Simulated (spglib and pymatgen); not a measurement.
Space group Pnna (No. 52); a = 5.7885 Å, b = 10.6676 Å, c = 8.6694 Å, α = 90.00°, β = 90.00°, γ = 90.00°

```
atom  site  symmetry       x       y       z
----  ----  --------  ------  ------  ------
K       8e         1  0.0675  0.6669  0.0756
Hf      8e         1  0.9670  0.0764  0.1595
O       8e         1  0.6278  0.1063  0.0507
O       4c       ..2  0.2500  0.0000  0.2530
O       4c       ..2  0.2500  0.0000  0.6761
O       4d       2..  0.0062  0.2500  0.2500
```

Question: Generate every atomic position in the conventional cell.

Answer: 36 atoms, in fractional coordinates:

```tsv
atom	x	y	z
K	0.0675	0.6669	0.0756
K	0.0675	0.8331	0.4244
K	0.4325	0.1669	0.4244
K	0.4325	0.3331	0.0756
K	0.5675	0.6669	0.9244
K	0.5675	0.8331	0.5756
K	0.9325	0.1669	0.5756
K	0.9325	0.3331	0.9244
Hf	0.0330	0.5764	0.6595
Hf	0.0330	0.9236	0.8405
Hf	0.4670	0.0764	0.8405
Hf	0.4670	0.4236	0.6595
Hf	0.5330	0.5764	0.3405
Hf	0.5330	0.9236	0.1595
Hf	0.9670	0.0764	0.1595
Hf	0.9670	0.4236	0.3405
O	0.1278	0.1063	0.9493
O	0.1278	0.3937	0.5507
O	0.3722	0.6063	0.5507
O	0.3722	0.8937	0.9493
O	0.6278	0.1063	0.0507
O	0.6278	0.3937	0.4493
O	0.8722	0.6063	0.4493
O	0.8722	0.8937	0.0507
O	0.2500	0.0000	0.2530
O	0.2500	0.5000	0.2470
O	0.7500	0.0000	0.7470
O	0.7500	0.5000	0.7530
O	0.2500	0.0000	0.6761
O	0.2500	0.5000	0.8239
O	0.7500	0.0000	0.3239
O	0.7500	0.5000	0.1761
O	0.0062	0.2500	0.2500
O	0.4938	0.7500	0.2500
O	0.5062	0.2500	0.7500
O	0.9938	0.7500	0.7500
```

The structure is the DFT-relaxed one (GGA, GGA+U or r2SCAN) of Materials Project entry mp-1201301. Worked out with spglib and pymatgen to 0.01 Å.
